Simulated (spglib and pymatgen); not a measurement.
Here is the system:

```
Sm2Fe3Si5
1.0
   10.45403     0.00000     0.00000
    0.00000    10.45403     0.00000
    0.00000     0.00000     5.58590
Sm Fe Si
8 12 20
Direct
  0.56898   0.73566   0.50000
  0.43102   0.26434   0.50000
  0.26434   0.56898   0.50000
  0.73566   0.43102   0.50000
  0.06898   0.76434   0.00000
  0.93102   0.23566   0.00000
  0.76434   0.93102   0.00000
  0.23566   0.06898   0.00000
  0.87654   0.85358   0.50000
  0.12346   0.14642   0.50000
  0.14642   0.87654   0.50000
  0.85358   0.12346   0.50000
  0.37654   0.64642   0.00000
  0.62346   0.35358   0.00000
  0.64642   0.62346   0.00000
  0.35358   0.37654   0.00000
  0.50000   0.00000   0.25000
  0.50000   0.00000   0.75000
  0.00000   0.50000   0.25000
  0.00000   0.50000   0.75000
  0.67756   0.17756   0.25000
  0.32244   0.82244   0.75000
  0.82244   0.67756   0.25000
  0.17756   0.32244   0.75000
  0.32244   0.82244   0.25000
  0.67756   0.17756   0.75000
  0.17756   0.32244   0.25000
  0.82244   0.67756   0.75000
  0.50000   0.50000   0.22105
  0.50000   0.50000   0.77895
  0.00000   0.00000   0.27895
  0.00000   0.00000   0.72105
  0.67898   0.98089   0.50000
  0.32102   0.01911   0.50000
  0.01911   0.67898   0.50000
  0.98089   0.32102   0.50000
  0.17898   0.51911   0.00000
  0.82102   0.48089   0.00000
  0.51911   0.82102   0.00000
  0.48089   0.17898   0.00000
```

### Question
Find the space group, the conventional cell and the occupied Wyckoff positions.

### Answer
Tetragonal, point group 4/mmm, Pearson symbol tP40; the primitive cell holds 40 atoms. Sites, in one of the equivalent choices of origin:

Space group P4/mnc (No. 128); a = b = 10.4540 Å, c = 5.5859 Å, α = β = γ = 90.00°

```tsv
atom	site	symmetry	x	y	z
Sm	8h	m..	0.2357	0.0690	0.0000
Fe	8h	m..	0.3536	0.3765	0.0000
Fe	4d	2.22	0.0000	0.5000	0.2500
Si	8g	..2	0.1776	0.3224	0.2500
Si	4e	4..	0.0000	0.0000	0.2790
Si	8h	m..	0.4809	0.1790	0.0000
```

Coordinates from mp-1200246 of the Materials Project (computed, not measured). Worked out with spglib and pymatgen to 0.01 Å.
